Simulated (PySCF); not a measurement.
Gas-phase reaction: 4 SnHCl + Sn(OH)2 = 2 SnO + 3 SnH2 + 4 Cl

Computed with PySCF (xtb for GFN2) and rigid-rotor harmonic-oscillator thermochemistry at 1 bar. † marks an energy on the PBE0/def2-TZVP geometry and frequencies; other levels use their own. MP2 and CCSD(T) freeze the core. Open shells (unrestricted): Cl (multiplicity 2, electronic degeneracy 6); the rest are closed-shell singlets. GFN2 has no spin-polarisation term. Spin-orbit splitting is ignored; it lowers the true energy and changes the entropy of Cl. B3LYP is the form with VWN-RPA correlation. Sn: scalar-relativistic def2 core potential, no spin-orbit coupling. SnHCl, Sn(OH)2, SnH2: computed as isolated molecules; such fragments, hydroxides, amides, oligomers or adducts are transient or little studied in the gas. MP2 isn't extrapolated to the basis-set limit; its ΔH°(298 K) is 1387.8 kJ in def2-SVP and 1524.2 kJ in def2-TZVPP. CCSD(T) isn't extrapolated to the basis-set limit; its ΔH°(298 K) is 1367.8 kJ in def2-SVP and 1478.3 kJ in def2-TZVPP. The harmonic model lacks anharmonicity and excited electronic states, which grow with temperature; levels with a mode under 35 cm⁻¹ are left out. Internal rotation in Sn(OH)2 is treated as a harmonic vibration of one conformer, which makes the entropy rough. Warning, large T1 diagnostic: SnO (CCSD(T)/def2-TZVPP†).

ΔH° and ΔS° at 298 K: B3LYP/def2-TZVP† 1510 kJ, 435 J/K; CCSD(T)/def2-TZVPP† 1478 kJ, 435 J/K; GFN2-xTB 1591 kJ, 417 J/K; M06-2X/def2-TZVP† 1661 kJ, 435 J/K; MP2/def2-SVP† 1388 kJ, 435 J/K.

### Question
With the heat capacities included, give log10 K (1 bar) at 800, 1000, 1400, 1600, 2500 K from B3LYP/def2-TZVP†, CCSD(T)/def2-TZVPP†, GFN2-xTB, M06-2X/def2-TZVP†, MP2/def2-SVP†.

### Answer
| T (K) | B3LYP/def2-TZVP† | CCSD(T)/def2-TZVPP† | GFN2-xTB | M06-2X/def2-TZVP† | MP2/def2-SVP† |
|---|---|---|---|---|---|
| 800 | -75.9 | -73.8 | -82.2 | -85.7 | -67.9 |
| 1000 | -56.2 | -54.5 | -61.5 | -64.0 | -49.8 |
| 1400 | -33.6 | -32.4 | -37.8 | -39.2 | -29.1 |
| 1600 | -26.6 | -25.5 | -30.4 | -31.5 | -22.6 |
| 2500 | -8.8 | -8.2 | -11.8 | -12.0 | -6.3 |
